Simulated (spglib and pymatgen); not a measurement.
**CsV$_{5}$S$_{8}$: one structure**

CsV5S8: monoclinic, a = 17.6842 Å, b = 3.3655 Å, c = 8.9679 Å, α = 90.00°, β = 103.46°, γ = 90.00°.

**Question.** Give the spacings of the planes (2 -2 1) and (-1 2 3) and the angle between them.

**Answer.** d(2 -2 1) = 1.610 Å, d(-1 2 3) = 1.466 Å, angle between normals 137.5°; both lie in the zone [-8 -7 2].

**Question.** Give the spacings of the planes (001) and (1 -1 0) and the angle between them.

**Answer.** d(001) = 8.722 Å, d(1 -1 0) = 3.303 Å, angle between normals 87.4°; both lie in the zone [110].

**Question.** Give the spacings of the planes (1 3 -1) and (3 -2 -1) and the angle between them.

**Answer.** d(1 3 -1) = 1.112 Å, d(3 -2 -1) = 1.607 Å, angle between normals 156.4°; both lie in the zone [-5 -2 -11].

Structure: Materials Project mp-985699, relaxed with DFT. By spglib and pymatgen, symprec 0.01 Å.
